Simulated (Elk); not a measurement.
A self-consistent single point of KCl (I4mm, 2 atoms in the cell) with Elk.

Method of the run: Elk with PBE, all-electron FP-LAPW, Elk's shipped species files, LAPW+lo basis.

```
CELL_PARAMETERS angstrom
      0.00000     3.13557     3.13557
      3.13557     0.00000     3.13557
      3.13557     3.13557     0.00000
ATOMIC_POSITIONS crystal
  K  0.00797 0.00797 0.99203
  Cl 0.50000 0.50000 0.50000
```

Reference input (self-consistent single point, DFT, PBE, all-electron FP-LAPW, Elk's shipped species files, LAPW+lo basis): xctype = 20; rgkmax = 8; stype = 3; swidth = 0.000734986 Ha; ngridk = 3 3 3; gmaxvr = 16 1/bohr; nxoapwlo = 1. This run's input differs from it in these lines:

```diff
@@ -14,2 +14,5 @@
   1
+
+rmtall
+  1.8
```

Output (repeated stretches shortened):

```
│ Self-consistent loop started │
│ Loop number : 1 │
 total energy                :     -1067.83854646
│ Loop number : 2 │
 total energy                :     -1067.79094282
RMS change in Kohn-Sham potential (target) :   0.3738076187     (  0.1000000000E-05)
Absolute change in total energy (target)   :   0.4760363882E-01 (  0.1000000000E-03)
│ Loop number : 3 │
 total energy                :     -1067.20252802
RMS change in Kohn-Sham potential (target) :   0.3182712619     (  0.1000000000E-05)
Absolute change in total energy (target)   :   0.6003157079     (  0.1000000000E-03)
│ Loop number : 4 │
   [... lines left out ...]
Absolute change in total energy (target)   :   0.4466554324E-03 (  0.1000000000E-03)
│ Loop number : 13 │
 total energy                :     -1063.85243171
RMS change in Kohn-Sham potential (target) :   0.3286195752E-06 (  0.1000000000E-05)
Absolute change in total energy (target)   :   0.1350225702E-03 (  0.1000000000E-03)
│ Loop number : 14 │
 total energy                :     -1063.85243179
RMS change in Kohn-Sham potential (target) :   0.1060318179E-06 (  0.1000000000E-05)
Absolute change in total energy (target)   :   0.3367544377E-04 (  0.1000000000E-03)
Convergence targets achieved

│ Loop number : 15 │

Energies :
 Fermi                       :     0.252063257917E-01
 total energy                :     -1063.85243264

Density of states at Fermi energy :   0.1360459111E-06
 (states/Hartree/unit cell)

Estimated indirect band gap :   0.1908575735
 from k-point      1 to k-point      1
Estimated direct band gap   :   0.1908575735
 at k-point      1

Charges :
 core                        :    20.00000000
 valence                     :    16.00000000
 interstitial                :    5.280737407
 muffin-tins (core leakage)
  species :    1 (K)
   atom    1                 :    16.37830291     (  0.2536387300E-04)
  species :    2 (Cl)
   atom    1                 :    14.34095968     (  0.2982678438E-03)
 total in muffin-tins        :    30.71926259
 total calculated charge     :    35.99458023
 total charge                :    36.00000000
 error                       :   0.5419769970E-02

│ Self-consistent loop stopped │
```

The run converged in 15 iterations. The count includes the last loop, which Elk runs after its targets are met. Against the reference run the free energy rises by 78.5 meV/atom and the gap on the mesh stays at 5.193 eV.

The starting cell has typed, rounded lattice constants, without a prior relaxation at this level. Its lattice was rescaled by up to half a per cent. One atom was moved a little off its site on purpose. Values depend on the basis (sphere radii, cutoffs, local orbitals), which need not be converged.
